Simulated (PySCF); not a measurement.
Gas-phase reaction: Sb2 + 3 C2H4 = 2 SbH3 + 3 C2H2 (acetylene)

Energies from PySCF (xtb for GFN2), thermal terms from the rigid-rotor harmonic-oscillator model, ideal gas at 1 bar. † marks an energy on the PBE0/def2-TZVP geometry and frequencies; other levels use their own. All species are closed-shell singlets. B3LYP is the form with VWN-RPA correlation. Sb: scalar-relativistic def2 core potential, no spin-orbit coupling. The harmonic model lacks anharmonicity and excited electronic states, which grow with temperature; levels with a mode under 35 cm⁻¹ are left out.

```json
[
 {"level": "B3LYP/def2-TZVP†", "ΔE electronic, kJ": "628", "ΔH°(298 K), kJ": "547", "ΔS°(298 K), J/K": "153", "ΔG°(2000 K), kJ": "163"},
 {"level": "BLYP/def2-TZVP†", "ΔE electronic, kJ": "611", "ΔH°(298 K), kJ": "530", "ΔS°(298 K), J/K": "153", "ΔG°(2000 K), kJ": "146"},
 {"level": "GFN2-xTB", "ΔE electronic, kJ": "614", "ΔH°(298 K), kJ": "527", "ΔS°(298 K), J/K": "157", "ΔG°(2000 K), kJ": "130"},
 {"level": "HF/def2-TZVP†", "ΔE electronic, kJ": "586", "ΔH°(298 K), kJ": "504", "ΔS°(298 K), J/K": "153", "ΔG°(2000 K), kJ": "121"},
 {"level": "PBE/def2-TZVP†", "ΔE electronic, kJ": "654", "ΔH°(298 K), kJ": "573", "ΔS°(298 K), J/K": "153", "ΔG°(2000 K), kJ": "189"},
 {"level": "PBE0/def2-SVP†", "ΔE electronic, kJ": "695", "ΔH°(298 K), kJ": "613", "ΔS°(298 K), J/K": "153", "ΔG°(2000 K), kJ": "230"}
]
```
ΔH° is lowest at HF/def2-TZVP† and highest at PBE0/def2-SVP†. No reference value is set beside these.
